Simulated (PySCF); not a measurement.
Gas-phase reaction: H₂BNH₂ + H = BH₃ + NH₂

Energies from PySCF, thermal terms from the rigid-rotor harmonic-oscillator model, ideal gas at 1 bar. † marks an energy on the PBE0/def2-TZVP geometry and frequencies; other levels use their own. CCSD(T) freezes the core. 6-31G* has spherical d functions here. Open shells (unrestricted): H (multiplicity 2), NH₂ (multiplicity 2); the rest are closed-shell singlets. B3LYP is the form with VWN-RPA correlation. H₂BNH₂: computed as isolated molecules; such fragments, hydroxides, amides, oligomers or adducts are transient or little studied in the gas. CCSD(T) isn't extrapolated to the basis-set limit.

PBE0/def2-QZVP† gives ΔH°(298 K) = 160 kJ.

What do B3LYP/6-31G*, CCSD(T)/def2-TZVPP†, PBE0/def2-SVP† give?

B3LYP/6-31G*: 140 kJ; CCSD(T)/def2-TZVPP†: 145 kJ; PBE0/def2-SVP†: 182 kJ. For scale, ΔH°(298 K) is 160 kJ at this level, 160 kJ at ωB97M-V/def2-TZVP†, and runs from 101 to 225 kJ over the 20 levels computed.
